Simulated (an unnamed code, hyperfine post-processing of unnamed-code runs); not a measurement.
# LiMgCoF6: working out a paramagnetic 7Li shift

A spin-polarised calculation (DFT, PBEsol+U, plane-wave PAW, default files (PAW set soft_2), collinear spin, scalar-relativistic; the unnamed code) with all Co moments parallel (S = 2 each) puts a spin density ρ↑ − ρ↓ of 0.005657 e/Å³, counted along the moments, at one Li nucleus (5 Co through links of 98° (2) and 129 to 133° (4)). Take g = 2, spin-only moments and Θ = 0 K (a pure Curie law); γ/2π of 7Li is 16.5483 MHz/T.

**Task.** Find the contact field, the hyperfine constant and the contact shift at 320 K and 380 K, supposing that the crystal is a paramagnet with these local moments at both.

1. A spin density ρ_s carries a moment density μB ρ_s, and the contact field is B_c = (2μ₀/3) μB ρ_s. For 1 e/Å³ that is 7.769 T, so B_c = 0.04395 T.

2. With H = A S·I summed over the ions, A = γB_c/(2πS) = 16.5483 × 0.04395 / 2 = 0.364 MHz.

3. In a field B0 the paramagnet reaches only a fraction of saturation, M/M_sat = g μB (S + 1) B0 / [3 k_B (T − Θ)]. At 320 K this is 4.1982e-03 per tesla, or 0.987 % at 2.35 T.

4. The shift is that fraction of B_c over B0, so B0 drops out: δ = 0.04395 × 4.1982e-03 × 10⁶ = 185 ppm at 320 K.

5. At 380 K it scales by (320 − Θ)/(380 − Θ) = 0.842, to 155 ppm.

6. The sign says that the spin at the nucleus is parallel to the Co moments, as where half-filled orbitals delocalise onto the site. Over this level and the 2 others of the session's ladder with the same moment and an open gap (any hybrids aside), the field runs from 0.0232 to 0.0440 T. Orbital and pseudocontact parts are not included.

Measured cost of this study's runs, whether or not they are used above (unnamed code, LiMgCoF6, 18 atoms), all on 4 threads of Arm Neoverse V1, shared host:

| run | level | k-mesh | cutoff | runs | wall time |
| --- | --- | --- | --- | --- | --- |
| relaxation of atoms and fields at the nuclei | PBEsol+U, spin-polarised | 4×4×2 | 420 eV | 1 | 29 s |
| SCF and fields at the nuclei | PBEsol+U, spin-polarised | 5×5×3 | 420 eV | 3 | 20 to 29 s each |
| SCF and fields at the nuclei | r2SCAN, spin-polarised | 5×5×3 | 500 eV | 1 | 47 s |
| SCF and fields at the nuclei (altered settings) | PBEsol+U, spin-polarised | 5×5×3 | 420 eV | 1 | 20 s |

[Hosts, paths, dates, database ids (printed as entryN), source tags and the programs' standing remarks are cut or masked in the printed files.]
